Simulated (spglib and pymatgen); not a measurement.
The cell below is in an arbitrary setting: basis, origin, orientation and order of atoms are not standard.

```
CELL_PARAMETERS angstrom
      6.72157     0.00000    -8.41094
     -1.18018     0.00000     8.41094
      1.59052    -3.86060     8.41094
ATOMIC_POSITIONS crystal
  Ge 0.21599 0.52453 0.18649
  Ge 0.76177 0.65581 0.18649
  Pd 0.33335 0.28759 0.18649
  Pd 0.78122 0.07329 0.66917
  Pd 0.17623 0.65222 0.81179
  Pd 0.24416 0.85145 0.18649
  Pd 0.80153 0.52812 0.56119
  Pd 0.71386 0.65901 0.66917
  Pd 0.73360 0.32889 0.18649
  Pd 0.26390 0.52133 0.70381
  Pd 0.19654 0.10705 0.70381
  Pd 0.64441 0.89275 0.18649
```

**Question.** What is the symmetry of this crystal? Give space group, standard cell and sites.

**Answer.** Monoclinic, point group 2/m, Pearson symbol mS24; the primitive cell holds 12 atoms. Sites, in one of the equivalent choices of origin:

Space group C2/m (No. 12); a = 5.5414 Å, b = 7.7212 Å, c = 8.4933 Å, α = γ = 90.00°, β = 97.99°

```tsv
atom	site	symmetry	x	y	z
Ge	4i	m	0.2271	0.0000	0.7073
Pd	4h	2	0.5000	0.3127	0.5000
Pd	8j	1	0.0337	0.2413	0.1735
Pd	4i	m	0.3445	0.0000	0.3529
Pd	4i	m	0.2553	0.0000	0.0060
```

Structure: Materials Project mp-1103057, relaxed with DFT. Analysis: spglib and pymatgen, 0.01 Å.
